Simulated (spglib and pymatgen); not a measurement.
# Pr(SiAg)2 in I4/mmm

```cif
data_Ag4Pr2Si4
_chemical_formula_sum 'Pr2 Si4 Ag4'
_space_group_name_H-M_alt 'I4/mmm'
_space_group_IT_number 139
_space_group_name_Hall '-I 4 2'
_cell_length_a 4.25238
_cell_length_b 4.25238
_cell_length_c 10.68035
_cell_angle_alpha 90.000
_cell_angle_beta 90.000
_cell_angle_gamma 90.000
loop_
_atom_site_label
_atom_site_type_symbol
_atom_site_symmetry_multiplicity
_atom_site_Wyckoff_symbol
_atom_site_fract_x
_atom_site_fract_y
_atom_site_fract_z
_atom_site_occupancy
Pr1 Pr 2 a 0.00000 0.00000 0.00000 1
Si1 Si 4 e 0.00000 0.00000 0.39116 1
Ag1 Ag 4 d 0.00000 0.50000 0.25000 1
```

Problem. Do the factor-group analysis of the Γ-point phonons.

Solution. Point group 4/mmm, 5 atoms in the primitive cell, 15 modes. Γ = A1g + B1g + 2Eg + 3A2u + 3Eu. Acoustic: A2u + Eu. IR active: 2A2u + 2Eu. Raman active: A1g + B1g + 2Eg. Silent: none. (Labels as in phonopy's character tables, standard setting.)

Coordinates from mp-31203 of the Materials Project (computed, not measured). By spglib and pymatgen, symprec 0.01 Å.
